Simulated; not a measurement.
A thermal frame of Li (bcc), cell Li54, begun in the crystal structure, held near 2 GPa [in the run: it stayed crystalline]. Method: PBE (plane waves, PAW).

| Property | Value |
|---|---|
| plane-wave cutoff | 420 eV |
| k-points | one point, (1/4, 1/4, 1/4) |
| spin | not polarised; no spin-orbit coupling |

A check of the k-sampling: on the last frame of the same run a denser mesh moved the PBE forces by 0.016 eV/Å rms, the static pressure by -0.01 GPa and the free energy by -10 meV/atom.

```xyz
54
Lattice="9.9977 0.0000 0.0000 0.0000 9.9977 0.0000 0.0000 0.0000 9.9977" Properties=species:S:1:pos:R:3:forces:R:3 pbc="T T T"
Li   -0.2510   -0.2220   -0.3931   0.131   0.042  -0.059
Li    1.8576    1.0534    1.4993  -0.147   0.281   0.001
Li   -0.2293   -0.5554    2.8715   0.233   0.355  -0.140
Li    1.2755    1.5478    4.5107  -0.015  -0.047  -0.221
Li   -0.2212    0.0104    6.2685  -0.170  -0.174  -0.072
Li    1.3326    1.5722    7.7697   0.155  -0.136   0.186
Li    0.1620    2.7289   -0.2480  -0.469   0.101   0.036
Li    1.5099    4.7289    1.1834  -0.147   0.240  -0.286
Li   -0.2321    3.2175    2.5500   0.013  -0.233   0.100
Li    1.2328    4.8520    4.7249   0.153  -0.192  -0.486
Li   -0.5912    2.9921    6.1758   0.117  -0.023   0.099
Li    1.3321    4.6566    8.0529   0.276  -0.029   0.133
Li   -0.2985    6.5243   -0.5349   0.095  -0.131   0.047
Li    1.5668    8.2070    1.0045  -0.221  -0.130  -0.095
Li   -0.4617    6.7032    2.4772   0.454  -0.419   0.261
Li    1.2138    7.9910    4.7469  -0.131  -0.113   0.132
Li   -0.1364    5.9578    6.4164  -0.522   0.425   0.233
Li    1.4846    8.0783    7.7412  -0.224   0.188   0.138
Li    3.3077   -0.3341   -0.5658  -0.022   0.335  -0.124
Li    4.7316    1.2241    1.6650   0.059  -0.081  -0.148
Li    2.9340   -0.8594    3.1665   0.026   0.409   0.041
Li    4.2656    1.3914    4.3750   0.351  -0.054   0.141
Li    3.0027   -0.0026    6.3083  -0.052  -0.266  -0.094
Li    4.8159    1.6459    7.6536   0.079  -0.065  -0.001
Li    3.2043    3.0822   -0.3166  -0.079  -0.301  -0.042
Li    4.6658    4.9888    0.8969   0.133   0.022   0.308
Li    3.1392    3.4214    3.0071  -0.014  -0.014  -0.157
Li    4.6347    5.1762    4.7124  -0.109  -0.207  -0.045
Li    2.8757    3.1437    6.1905   0.129   0.222  -0.007
Li    4.9009    4.6044    7.8773  -0.122   0.222  -0.126
Li    3.2595    6.7837   -0.5916  -0.024  -0.304  -0.211
Li    4.6960    8.0770    1.4042  -0.009   0.022  -0.167
Li    2.6773    6.4320    2.7384   0.232  -0.038   0.326
Li    4.7795    8.1417    4.6696   0.046  -0.117   0.079
Li    2.9084    6.4304    6.2832   0.290   0.029   0.153
Li    5.0306    8.3519    7.5485  -0.166  -0.213  -0.238
Li    6.2624   -0.3784   -0.4929   0.014   0.166   0.119
Li    7.9715    1.2582    1.1511   0.135   0.209   0.135
Li    6.6720   -0.4908    2.7487  -0.390   0.030   0.341
Li    8.1611    1.1820    4.2339   0.177   0.430  -0.103
Li    6.4971   -0.0013    5.7693  -0.054   0.011   0.255
Li    7.7837    1.4628    8.0537   0.197  -0.166  -0.143
Li    6.2050    2.8925   -0.1781  -0.118  -0.070   0.238
Li    7.8691    4.9446    1.0778   0.018  -0.193   0.011
Li    6.3558    3.2320    3.2015  -0.109  -0.077  -0.462
Li    8.4217    4.7447    4.2736  -0.159   0.262  -0.082
Li    6.5289    3.2894    5.8510  -0.129  -0.184   0.171
Li    7.7913    4.3346    8.2111   0.393   0.140  -0.075
Li    6.5128    6.6634   -0.8094  -0.176  -0.080   0.222
Li    8.0237    8.1552    1.1441  -0.168  -0.085  -0.373
Li    6.1785    6.4079    2.9099   0.332  -0.006   0.014
Li    8.2654    7.9716    4.5585  -0.108  -0.017   0.122
Li    6.8162    6.3295    6.1240  -0.087  -0.088   0.138
Li    8.3035    8.2075    7.7826  -0.097   0.114  -0.224
```

**Question.** At which temperature was this frame sampled?
A. 560 K
B. 330 K
C. 190 K
D. 110 K

**Answer.** B, 330 K. The rms force component is 0.20 eV/Å.
